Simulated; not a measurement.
Input for the program: R-PBE0/def2-TZVPP on C3H4O (SMILES C=CC=O), a point of a torsion scan.

Input for the program:
```yaml
crystal:
  periodic: [false, false, false]
  atoms:
    - {symbol: C, position_ang: [1.19236428, 0.06472959, -0.06388495]}
    - {symbol: C, position_ang: [0.03109615, -0.41782062, 0.35683424]}
    - {symbol: C, position_ang: [-1.24695698, 0.15926744, -0.08063477]}
    - {symbol: O, position_ang: [-2.22879596, -0.48017521, -0.34920721]}
    - {symbol: H, position_ang: [1.24547588, 0.96299362, -0.65837536]}
    - {symbol: H, position_ang: [2.12889138, -0.41355747, 0.16734235]}
    - {symbol: H, position_ang: [-0.02975265, -1.34559083, 0.90926944]}
    - {symbol: H, position_ang: [-1.21955436, 1.25799487, -0.22969028]}
basis:
  gaussian:
    orbitals: def2-TZVPP
hamiltonian:
  xc: {name: PBE0}
scf: {lower_state_search: off}
```

Q: Give the final energy of this run.

A: -191.7583 hartree.
